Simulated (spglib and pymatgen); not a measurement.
Ti$_{3}$In: one structure

An unreduced description of a crystal follows.

```
CELL_PARAMETERS angstrom
      0.00000     4.15623     0.00000
      0.00000     4.15623     4.15623
      4.15623     4.15623     4.15623
ATOMIC_POSITIONS crystal
  In 0.37068 0.29702 0.18446
  Ti 0.37068 0.79702 0.18446
  Ti 0.87068 0.79702 0.68446
  Ti 0.87068 0.29702 0.68446
```

### Question
Determine the space group and list the independent atoms.

### Answer
Cubic, point group m-3m, Pearson symbol cP4, Cu3Au type structure; the primitive cell holds 4 atoms. Sites, in one of the equivalent choices of origin:

Space group Pm-3m (No. 221); a = 4.1562 Å, b = 4.1562 Å, c = 4.1562 Å, α = 90.00°, β = 90.00°, γ = 90.00°

```json
[
 {"atom": "Ti", "site": "3c", "symmetry": "4/mm.m", "x": "0.0000", "y": "0.5000", "z": "0.5000"},
 {"atom": "In", "site": "1a", "symmetry": "m-3m", "x": "0.0000", "y": "0.0000", "z": "0.0000"}
]
```

Coordinates from mp-1187665 of the Materials Project (computed, not measured). (spglib and pymatgen; tolerance 0.01 Å.)
